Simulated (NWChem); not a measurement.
Species: C3H5FO; SMILES C1OCC1F

```xyz
10

F      0.2724     1.7113     0.0000
C     -0.4442     0.5519     0.0000
C     -0.0112    -0.4943     1.0252
O      0.2103    -1.4593     0.0000
C     -0.0112    -0.4943    -1.0252
H     -1.5165     0.8044     0.0000
H     -0.7626    -0.8229     1.7629
H      0.9151    -0.1998     1.5518
H      0.9151    -0.1998    -1.5518
H     -0.7626    -0.8229    -1.7629
```
Atoms are numbered in this order, from 1.

Computed with NWChem. All runs use the structure optimised with PBE0/def2-SVP. Level: PBE0/def2-SVP with SMD (1 M gas to 1 M solution), gas-phase geometry.

For solvent water:

| Quantity | Value |
|---|---|
| cavity-dispersion-structure term (kcal/mol) | 2.9 |
| dipole in solution (D) | 1.69 |

Q: What are these values for solvent toluene?

A: The cavity-dispersion-structure term (kcal/mol) is -1.1. The dipole in solution (D) is 1.43.
